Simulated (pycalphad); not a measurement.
CALPHAD calculation (pycalphad, COST 507 light-alloy database (1999)), 1 atm. These are 1990s assessments: newer ones move some temperatures and phases. Amounts are mole fractions of atoms.

**Question.** Give the equilibrium state of Al-3.13Ta (at.%) at 727 °C.

**Answer.** 
```
T = 1000.00 K, P = 101325 Pa, N = 1 mol of atoms
G = -46345 J/mol, H = 25508 J/mol, S = 71.85 J/(mol K)  (SER reference)
chemical potentials (J/mol): Al -42676, Ta -159899
phase             fraction      x(Al)      x(Ta)
LIQUID              0.8754     0.9998   0.000179
AL3M_D022           0.1246     0.7500     0.2500
```

**Question.** Give the equilibrium state of Al-3.13Ta (at.%) at 477 °C.

**Answer.** FCC_A1, fraction 0.876, with 0.02 Ta at.%; AL3M_D022, fraction 0.124, with 25.0 Ta at.%.

Database names, with the compositions (at.%) that they take in these runs: AL3M_D022: Al 75 Ta 25. FCC_A1 is fcc.
